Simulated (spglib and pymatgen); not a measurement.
A powder of Ba3HoRu2O9 is hexagonal.

Simulated powder pattern, Cu Kα, λ = 1.54184 Å (kinematic, ideal powder, no thermal factors, no anomalous dispersion; the 18 strongest lines at most, above 1 %, up to 2θ = 90°):

```
2θ (°)  I/Imax (%)
------  ----------
25.18           20
30.01          100
30.03           70
35.37          9.2
39.57           16
42.97           40
47.07           11
53.29           20
53.30           27
53.33          7.8
56.83          8.8
62.38           18
62.41          7.1
65.61          8.6
70.76           12
86.48           11
86.49          7.7
86.55          8.4
```

**Question.** What lattice and cell parameters give these lines?

**Answer.** Centring P, a = 5.9548 Å, b = 5.9548 Å, c = 14.5756 Å, α = 90.00°, β = 90.00°, γ = 120.00°. Lines: 25.18° (1 0 -1 3), 30.01° (1 1 -2 0), 30.03° (1 0 -1 4), 35.37° (1 0 -1 5), 39.57° (2 0 -2 3), 42.97° (2 0 -2 4), 47.07° (1 0 -1 7), 53.29° (3 0 -3 0), 53.30° (2 1 -3 4), 53.33° (1 0 -1 8), 56.83° (2 0 -2 7), 62.38° (2 2 -4 0), 62.41° (2 0 -2 8), 65.61° (2 1 -3 7), 70.76° (3 1 -4 4), 86.48° (4 1 -5 0), 86.49° (3 2 -5 4), 86.55° (1 1 -2 12). The structure behind the pattern has space group P6₃/mmc (No. 194); the lines alone need not fix it.

Structure: Materials Project mp-1214536, relaxed with DFT. By spglib and pymatgen, symprec 0.01 Å.
